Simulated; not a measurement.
## NaFeN (P6_3mc): excitons and absorption by GW and BSE

How strongly are electron and hole bound in NaFeN (P6_3mc), and what does that do to ε₂?

Method: G0W0 and the Bethe-Salpeter equation on PBE, plane waves, PAW.

Most raw output is cut from this account.

In doubt: one-shot GW on d or f shells is unsure (steps 2, 3, 4), so the values of those runs are not to be relied on.

## (1) Set-up

It takes space group P6_3mc (No. 186, hexagonal). The conventional cell has a = 2.979 Å, b = 2.979 Å, c = 9.678 Å, α = 90.00°, β = 90.00°, γ = 120.00°. Nearest to Na lie 4 N at 2.55 to 2.95 Å and 3 Fe at 2.91 Å and 6 Na at 2.98 Å. Fe has 3 N at 1.78 Å nearest. Nearest to N lie 3 Fe at 1.78 Å and 4 Na at 2.55 to 2.95 Å. Farther neighbours and most contacts between anions are not listed.

As a file:

```
Na Fe N
1.0
     2.97920    0.00000    0.00000
    -1.48960    2.58006    0.00000
     0.00000    0.00000    9.67759
Na Fe N
2 2 2
Cartesian
  1.4896 0.8600 7.3616
  0.0000 1.7200 2.5229
  0.0000 0.0000 5.0146
  0.0000 0.0000 0.1758
  0.0000 1.7200 5.4754
  1.4896 0.8600 0.6366
```

The cell and positions are those that the Materials Project relaxed with its own functionals (PBE, PBE+U or r2SCAN), kept fixed.

## (2) The shift of the conduction bands

Now the one-shot GW correction: screening in the RPA, then the self-energy of the levels asked for. This step takes PAW set soft_1 files.

This step: G0W0 on PBE, plane waves, PAW; PAW set soft_1.

input.yaml reads:

```yaml
crystal:
  lattice:
    - [2.9791986867, 0.0, 0.0]
    - [-1.4895993434, 2.5800617456, 0.0]
    - [0.0, 0.0, 9.67759076]
  atoms:
    - { symbol: Na, position: [0.66666667, 0.33333333, 0.76069016] }
    - { symbol: Na, position: [0.33333333, 0.66666667, 0.26069016] }
    - { symbol: Fe, position: [0.0, 0.0, 0.51816637] }
    - { symbol: Fe, position: [0.0, 0.0, 0.01816637] }
    - { symbol: "N", position: [0.33333333, 0.66666667, 0.56578347] }
    - { symbol: "N", position: [0.66666667, 0.33333333, 0.06578347] }
kpoints:
  mp_grid: { grid: [6, 6, 2] }
hamiltonian:
  xc: pbe
  pseudopotentials: { kind: paw, paw: { folder: soft_1 } }
scf:
  occupations: { method: fixed }
gw:
  n_empty_bands: 310
  ecut_chi: 150.0
  qp_bands: [v2, c2]
  qp_kpoints: band_edges
  screening: { model: contour_deformation }
```

Started as:

```
dft run input.yaml --threads 2 --pin off --max-ram 92160MiB --backend cuda --events-out ev --progress --plain --runs-dir out --devices 1 --max-vram 13GiB
```

Elapsed: 30 s, on 1 × NVIDIA H100 80GB HBM3 (shared by 6 runs) with 2 threads of AMD EPYC 7R13 (Zen 3), shared host; peak memory 1.4 GiB.

This step gave:

* bands summed: 340
* RPA ε∞ on this mesh (eigenvalues): 6.039, 33.60, 33.60
* plane waves in the screening matrix: 289
* q-points in the mesh: 72
* G0W0 gap on the mesh: 0.7010 eV
* k of the valence top: 0.1667, 0.1667, 0
* k of the conduction bottom: 0.3333, 0.3333, -0.5
* starting gap on the mesh: 0.3366 eV
* Z at the valence top: 0.6311
* Z at the conduction bottom: 0.6168
* least direct G0W0 gap on the computed points: 0.9845 eV

The gap on the mesh goes from 0.34 eV to 0.70 eV, a correction of +0.36 eV. Between the two edge states, bare exchange in place of the xc potential would open the gap by 6.35 eV, and correlation takes back 5.99 eV.

The least gap on the mesh changes by +0.364 eV and the levels at the start's least direct gap part by 0.302 eV; the latter is taken as a rigid shift (scissors) of the empty bands in the next step.

## (3) Excitons and spectrum

Light makes an electron and a hole together. The Bethe-Salpeter equation adds their screened attraction and their exchange, in a window of bands around the gap. The screening is rebuilt for this mesh, statically, with 120 empty bands and 150 eV, which need not match the G0W0 run that gave the shift.

This step: Bethe-Salpeter equation with static RPA screening on PBE, plane waves, PAW; PAW set soft_1.

Edit input.yaml of step 2 so:

```diff
@@ -20,6 +20,14 @@
 gw:
-  n_empty_bands: 310
-  ecut_chi: 150.0
-  qp_bands: [v2, c2]
-  qp_kpoints: band_edges
-  screening: { model: contour_deformation }
+  n_empty_bands: 120
+  ecut_chi: 150
+  qp_bands: [v1, c1]
+  qp_kpoints: []
+  bse:
+    transition_bands: [v10, c6]
+    qp_source: scissors
+    spin: both
+    broadening: 0.15
+    e_max: 7
+    de: 0.05
+    n_excitons: 12
+    scissors: 0.302
```

The job ended after 23 s (1 × NVIDIA H100 80GB HBM3 (shared by 6 runs) with 2 threads; peak memory 1.5 GiB).

Numbers from this step:

* RPA ε∞ on this mesh (eigenvalues): 6.032, 33.58, 33.58
* lowest singlet exciton: 0.8001 eV
* binding of the lowest state below the direct gap: 0.1843 eV
* first strong exciton (over a fiftieth of the strongest listed): 0.8001 eV
* direct gap of the transition levels: 0.9844 eV
* transitions in the window: 4326
* lowest triplet exciton: 0.7609 eV
* triplet binding: 0.2235 eV

The binding is 1.1 times the screened Coulomb term of one mesh cell (0.18 eV), so it is not shown settled. The estimate is rough where screening is anisotropic.

The lowest singlet stands at 0.800 eV, 0.184 eV under the least direct gap on its mesh.

Singlet. Exciton lines, with heights relative to the strongest:

```tsv
position (eV)	lines merged	label	weight, relative
0.800	4	binding 0.184 eV	100
0.905	2	binding 0.079 eV	0.0
0.906	1	binding 0.079 eV	1.2
0.909	2	binding 0.075 eV	0.0
0.910	2	binding 0.075 eV	0.0
0.920	1	binding 0.065 eV	0.0
```

Labels count from the least direct gap. A state built on deeper or higher bands can be bound though it lies near or above that gap.

The ε₂ has structure finer than the step of the table below, so its rows give means over 0.25 eV, whole bins alone (the curve runs from 0 to 7 eV). Peaks (eV: height): BSE xx=yy 0.800: 20.4, 1.750: 61.1; BSE zz 2.550: 5.45, 4.150: 9.06, 5.900: 3.44, 6.800: 3.52; no interaction, no local fields xx=yy 1.000: 18.0, 2.000: 62.1; no interaction, no local fields zz 2.650: 7.34, 4.450: 14.1.

Lorentzian half-width 0.15 eV; transition window only. Limits: finite bands, cutoff and mesh; no spin polarisation; d states lean on the start; exciton not shown settled in the k mesh. The ε₂ by photon energy; means over each step:

```tsv
photon energy (eV)	BSE xx=yy	BSE zz	no interaction, no local fields xx=yy	no interaction, no local fields zz
0.25	1.47	0.0444	0.787	0.0474
0.50	5.03	0.115	2.12	0.113
0.75	16.2	0.334	6.59	0.271
1.00	12.6	0.476	15.4	0.561
1.25	16.5	0.401	10.2	0.469
1.50	38.6	0.834	17.5	0.803
1.75	57.5	1.71	40.3	1.92
2.00	35.8	2.17	56.8	2.82
2.25	22.4	2.51	37.8	2.49
2.50	18.3	4.76	26.7	4.93
2.75	19.3	4.08	22.4	6.86
3.00	14.4	3.16	20.8	5.70
3.25	9.06	2.98	14.2	5.25
3.50	5.31	2.57	8.05	4.09
3.75	4.62	4.50	5.48	5.16
4.00	4.88	7.56	5.34	9.18
4.25	5.13	8.50	5.75	12.2
4.50	3.84	6.45	6.06	12.8
4.75	2.51	3.39	3.87	6.76
5.00	2.96	3.28	2.94	3.74
5.25	3.01	2.71	3.33	3.18
5.50	2.99	2.53	2.97	1.77
5.75	3.29	3.03	2.97	1.17
6.00	4.56	3.09	3.43	0.881
6.25	2.24	2.48	4.34	0.852
6.50	1.41	2.22	2.15	0.850
6.75	1.00	3.14	1.32	0.861
```

## (4) The same with G0W0 levels in place of the rigid shift

Each level now takes its own G0W0 correction in place of one rigid shift; window or cutoffs may differ too, as the input shows.

Edit input.yaml of step 3 so:

```diff
@@ -20,14 +20,13 @@
 gw:
-  n_empty_bands: 120
+  n_empty_bands: 222
   ecut_chi: 150
   qp_bands: [v1, c1]
-  qp_kpoints: []
+  screening: { model: contour_deformation }
   bse:
-    transition_bands: [v10, c6]
-    qp_source: scissors
+    transition_bands: [v6, c6]
+    qp_source: gw
     spin: both
     broadening: 0.15
-    e_max: 7
+    e_max: 5
     de: 0.05
     n_excitons: 12
-    scissors: 0.302
```

The job ended after 27 s (1 × NVIDIA H100 80GB HBM3 (shared by 6 runs) with 2 threads; peak memory 1.5 GiB).

This step gave:

```
RPA ε∞ on this mesh (eigenvalues)                              : 6.038, 33.60, 33.60
lowest singlet exciton                                         : 0.7959 eV
binding of the lowest state below the direct gap               : 0.1837 eV
first strong exciton (over a fiftieth of the strongest listed) : 0.7959 eV
direct gap of the transition levels                            : 0.9796 eV
transitions in the window                                      : 2592
lowest triplet exciton                                         : 0.7531 eV
triplet binding                                                : 0.2265 eV
```

The binding is 1.0 times the screened Coulomb term of one mesh cell (0.18 eV), so it is not shown settled. The estimate is rough where screening is anisotropic.

The lowest singlet stands at 0.796 eV, 0.184 eV under the least direct gap on its mesh; the first exciton run gave 0.800 eV and 0.184 eV.

## (5) Independent particles on a finer sum, for the continuum

The independent-particle spectrum shows where the oscillator strength lies, before excitons and local fields.

This step: independent-particle optics on PBE, plane waves, PAW; PAW set soft_1.

input.yaml, the sections that differ from step 4:

```yaml
kpoints:
  mp_grid: { grid: [12, 12, 4] }
scf:
  occupations: { method: fixed }
  n_extra_bands: 27
output:
  optics: { e_range: [0, 15], de: 0.05, sigma: 0.15, scissors: 0.302 }
# crystal, hamiltonian: as in step 4
# gw: removed
```

The job ended after 2.1 min (1 × NVIDIA H100 80GB HBM3 (shared by 6 runs) with 2 threads; peak memory 1.9 GiB; 4 min of CPU time).

Numbers from this step:

```
ε∞ without local fields (xx, yy, zz)                                   : 28.24, 28.24, 7.204
electrons in the f-sum (xx, yy, zz)                                    : 21.60, 21.60, 19.79
bands in the explicit sum (the static value is completed to all bands) : 57
```

The sum gives ε∞ = 28.24 and 7.20 without local fields.

The ε₂ has structure finer than the step of the table below, so its rows give means over 0.5 eV, whole bins alone (the curve runs from 0 to 15 eV). Peaks (eV: height): xx=yy 1.75: 64.5; zz 2.70: 9.50, 4.45: 19.1, 7.55: 6.03.

Independent particles, no local fields, Gaussian width 0.15 eV. ε₂ against photon energy; means over each step:

```tsv
photon energy (eV)	xx=yy	zz
0.5	0.0149	5.0e-4
1.0	5.01	0.219
1.5	37.1	0.836
2.0	50.5	2.20
2.5	34.9	5.37
3.0	18.6	5.94
3.5	7.97	4.09
4.0	4.84	9.99
4.5	5.27	15.1
5.0	2.45	2.85
5.5	3.09	1.37
6.0	3.46	0.794
6.5	3.61	1.28
7.0	2.73	2.95
7.5	3.88	5.79
8.0	3.51	4.55
8.5	1.92	2.82
9.0	1.20	2.10
9.5	1.02	2.62
10.0	0.603	1.69
10.5	0.775	1.17
11.0	1.21	1.14
11.5	1.43	1.39
12.0	1.58	1.50
12.5	1.31	1.33
13.0	1.05	1.46
13.5	0.947	1.37
14.0	0.744	0.878
14.5	0.898	0.871
```

These values hold the rigid shift, lack local fields and rest on their own mesh, so they don't compare with the RPA value of the G0W0 run.

## (6) Outcome

| Property | Result |
| --- | --- |
| direct gap of the transition levels | 0.984 eV |
| lowest singlet exciton | 0.800 eV (not shown settled in the k mesh) |
| binding of the lowest state below the direct gap | 0.184 eV (not shown settled in the k mesh) |
| first strong exciton (over a fiftieth of the strongest listed) | 0.800 eV (not shown settled in the k mesh) |
| lowest triplet exciton | 0.761 eV (not shown settled in the k mesh) |
| BSE settings | 6×6×2 mesh, bands v10 to c6, scissors 0.302 eV, screening to 150 eV, broadening 0.15 eV |
| known limits | not at the basis limit; no spin polarisation; d states lean on the start; coarse k mesh |

The lowest singlet lies at 0.800 eV, 0.184 eV below the direct gap of 0.984 eV and is bright. The lowest triplet lies 39 meV below the lowest singlet; electron-hole exchange lifts the singlet. Averaged over the axes and within the window, the tallest peak of ε₂ lies at 2.0 eV without the electron-hole interaction and at 1.8 eV with it (not always the same feature), and its height goes from 42 to 41; the share of the area under ε₂ that lies below the direct gap goes from 4 % (broadening alone) to 8 %. One cell of this mesh carries a screened Coulomb term of about 0.18 eV (Madelung constant of a cube times e² over ε∞ and the supercell's size, a rough estimate for this lattice), and the binding is 1.1 times that, so this mesh alone does not show it settled. With each level's own G0W0 energy (6×6×2 mesh, bands v6 to c6, G0W0 levels, screening to 150 eV, broadening 0.15 eV) the lowest singlet is at 0.796 eV, bound by 0.184 eV. Its direct gap lies −0.005 eV from the shifted one. A rigid shift treats all transitions alike. In the G0W0 table the openings from the upper filled bands to the empty bands at the same k run from +0.10 to +0.30 eV (median +0.14), where the shift is +0.30 eV, so peaks stand off by such differences. Screening is static and electronic alone, with no phonons, and the spectrum holds only transitions inside the band window. The 6×6×2 mesh is coarse for this cell (its supercell is 18 Å along the shortest edge). The RPA ε∞ on it, from the PBE start, is 6.04 and 33.60; such meshes misread the long-range screening, most where the gap is narrow. The runs have no spin polarisation. For a closed low-spin shell that is the natural state; where a d or f shell is open it is a constraint, and the gap is then not the crystal's own. With d states at the gap, one-shot GW leans hard on its start.

[Paths, hosts, dates, memory and timing lines, banners, echoed tables and standing remarks are left out of the program output.]

[Logs are printed without paths, hosts, clocks, repeated set-up lines and the standing remarks that a program may print on its own settings, such as how far it seeks lower states.]

[Runs of the session that timed out or met a known fault of the program may be left out.]

[Cells called generated may have been cut or substituted from an entry of the Crystallography Open Database or the Materials Project.]

[Hosts, paths, dates, database ids (printed as entryN), source tags and the programs' standing remarks are cut or masked in the printed files.]
